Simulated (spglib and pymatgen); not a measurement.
**KAg2 in P6₃/mmc**

Space group P6₃/mmc (No. 194); a = 5.837 Å, b = 5.837 Å, c = 9.792 Å, α = 90.00°, β = 90.00°, γ = 120.00°

| atom | site | symmetry | x | y | z |
|---|---|---|---|---|---|
| K | 4f | 3m. | 0.3333 | 0.6667 | 0.0618 |
| Ag | 2a | -3m. | 0.0000 | 0.0000 | 0.0000 |
| Ag | 6h | mm2 | 0.3314 | 0.1657 | 0.2500 |

Task: Describe the stacking of atomic layers parallel to (110) and the surface mesh of an ideal cut.

Result: Surface mesh 9.792 Å × 10.111 Å, angle 90.0°, area 99.00 Å². The stacking repeats (up to a lateral shift) every 2.919 Å. Layers (atoms within 0.1 Å grouped), per mesh:

```json
[
 {"layer": "1", "height (Å)": "0.00", "atoms": "K4 Ag4", "gap to next (Å)": "1.46"},
 {"layer": "2", "height (Å)": "1.46", "atoms": "Ag4", "gap to next (Å)": "1.46"}
]
```

Structure: Materials Project mp-12735, relaxed with DFT. Analysis: spglib and pymatgen, 0.01 Å.
